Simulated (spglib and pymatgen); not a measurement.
Nd3SeBrN2: orthorhombic, a = 13.3132 Å, b = 4.1353 Å, c = 12.8534 Å, α = 90.00°, β = 90.00°, γ = 90.00°.

### Question
Give the spacings of the planes (-2 2 1) and (1 -1 1) and the angle between them.

### Answer
d(-2 2 1) = 1.952 Å, d(1 -1 1) = 3.775 Å, angle between normals 154.2°; both lie in the zone [110].

### Question
Give the spacings of the planes (-1 2 -1) and (-1 1 1) and the angle between them.

### Answer
d(-1 2 -1) = 2.018 Å, d(-1 1 1) = 3.775 Å, angle between normals 27.4°; both lie in the zone [321].

### Question
Give the spacings of the planes (322) and (-1 1 3) and the angle between them.

### Answer
d(322) = 1.799 Å, d(-1 1 3) = 2.904 Å, angle between normals 44.6°; both lie in the zone [4 -11 5].

Coordinates from mp-605821 of the Materials Project (computed, not measured). By spglib and pymatgen, symprec 0.01 Å.
